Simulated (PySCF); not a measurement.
Gas-phase reaction: 2 BaF ⇌ Ba + BaF₂

Energies from PySCF (xtb for GFN2), thermal terms from the rigid-rotor harmonic-oscillator model, ideal gas at 1 bar. Table values come from the NASA 1993 polynomials. S°(298 K) at PBE0/def2-TZVP differs from the NASA 1993 table for BaF₂ (-6 J/mol/K); whether the harmonic model or the table's entry is off was not settled. † marks an energy on the PBE0/def2-TZVP geometry and frequencies; other levels use their own. CCSD(T) freezes the core. Open shells (unrestricted): BaF (multiplicity 2); the rest are closed-shell singlets. GFN2 has no spin-polarisation term. B3LYP is the form with VWN-RPA correlation. Ba: scalar-relativistic def2 core potential, no spin-orbit coupling. CCSD(T) isn't extrapolated to the basis-set limit; its ΔH°(298 K) is -17.3 kJ in def2-SVP and -10.2 kJ in def2-TZVPP. The harmonic model lacks anharmonicity and excited electronic states, which grow with temperature; levels with a mode under 35 cm⁻¹ are left out. Soft modes under 120 cm⁻¹ make the harmonic entropy rough for BaF₂. The table's entry may be an old estimate for BaF, BaF₂ (not checked at source).

log10 K (1 bar standard state):

```json
[
 {"T (K)": "500", "table": "-3.1", "B3LYP/def2-TZVP†": "-1.0", "CCSD(T)/def2-TZVPP†": "-0.3", "GFN2-xTB": "-26.5"},
 {"T (K)": "800", "table": "-2.3", "B3LYP/def2-TZVP†": "-1.1", "CCSD(T)/def2-TZVPP†": "-0.7", "GFN2-xTB": "-16.9"},
 {"T (K)": "1400", "table": "-1.7", "B3LYP/def2-TZVP†": "-1.1", "CCSD(T)/def2-TZVPP†": "-0.9", "GFN2-xTB": "-9.9"},
 {"T (K)": "2000", "table": "-1.4", "B3LYP/def2-TZVP†": "-1.1", "CCSD(T)/def2-TZVPP†": "-0.9", "GFN2-xTB": "-7.1"},
 {"T (K)": "2500", "table": "-1.2", "B3LYP/def2-TZVP†": "-1.1", "CCSD(T)/def2-TZVPP†": "-0.9", "GFN2-xTB": "-5.8"}
]
```
Ten kJ in ΔG° is worth 1.04 decades in K at 500 K and 0.21 at 2500 K.
